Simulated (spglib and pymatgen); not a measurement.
Space group P31m (No. 157); a = b = 8.2176 Å, c = 5.8304 Å, α = β = 90.00°, γ = 120.00°

```
atom  site  symmetry       x       y       z
----  ----  --------  ------  ------  ------
Cd      3c       ..m  0.3525  0.3525  0.2088
Cd      3c       ..m  0.6869  0.6869  0.9220
Cd      2b       3..  0.3333  0.6667  0.4905
Cd      1a       3.m  0.0000  0.0000  0.6570
Au      3c       ..m  0.3601  0.3601  0.7084
Au      3c       ..m  0.6904  0.6904  0.4240
Au      2b       3..  0.3333  0.6667  0.9847
Au      1a       3.m  0.0000  0.0000  0.1632
```

Decompose the zone-centre vibrations into irreducible representations and say which are IR or Raman active.

Point group 3m, 18 atoms in the primitive cell, 54 modes. Γ = 12A1 + 6A2 + 18E. Acoustic: A1 + E. IR active: 11A1 + 17E. Raman active: 11A1 + 17E. Silent: 6A2. (Labels as in phonopy's character tables, standard setting.)

The structure is the DFT-relaxed one (GGA, GGA+U or r2SCAN) of Materials Project entry mp-16886. By spglib and pymatgen, symprec 0.01 Å.
